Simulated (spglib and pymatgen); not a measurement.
## LaS2: a form to analyse

LaS₂: monoclinic, a = 8.2116 Å, b = 4.1438 Å, c = 8.2176 Å, α = 90.00°, β = 90.06°, γ = 90.00°.

Compute d for (1 2 -2) and (-1 2 2) and their interplanar angle.

d(1 2 -2) = 1.805 Å, d(-1 2 2) = 1.805 Å, angle between normals 58.8°; both lie in the zone [201].

Give the spacings of the planes (112) and (3 -2 2) and the angle between them.

d(112) = 2.749 Å, d(3 -2 2) = 1.532 Å, angle between normals 93.0°; both lie in the zone [6 4 -5].

Compute d for (-1 -1 2) and (211) and their interplanar angle.

d(-1 -1 2) = 2.750 Å, d(211) = 2.748 Å, angle between normals 116.1°; both lie in the zone [-3 5 1].

Coordinates from mp-1103658 of the Materials Project (computed, not measured). Analysis: spglib and pymatgen, 0.01 Å.
